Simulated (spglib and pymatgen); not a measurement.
# Cr(AgO2)2 in Pnma

Space group Pnma (No. 62); a = 10.248 Å, b = 7.030 Å, c = 5.694 Å, α = β = γ = 90.00°

```tsv
atom	site	symmetry	x	y	z
Cr	4c	.m.	0.1825	0.7500	0.4594
Ag	4a	-1	0.0000	0.0000	0.0000
Ag	4c	.m.	0.1444	0.2500	0.4804
O	4c	.m.	0.1546	0.2500	0.8987
O	4c	.m.	0.3449	0.2500	0.2485
O	8d	1	0.1139	0.5553	0.3394
```

**Question.** How many optical modes are there at Γ, of which symmetry, and which show in IR and Raman spectra?

**Answer.** Point group mmm, 28 atoms in the primitive cell, 84 modes. Γ = 11Ag + 7B1g + 11B2g + 7B3g + 10Au + 14B1u + 10B2u + 14B3u. Acoustic: B1u + B2u + B3u. IR active: 13B1u + 9B2u + 13B3u. Raman active: 11Ag + 7B1g + 11B2g + 7B3g. Silent: 10Au. (Labels as in phonopy's character tables, standard setting.)

Coordinates from mp-542882 of the Materials Project (computed, not measured). Analysis: spglib and pymatgen, 0.01 Å.
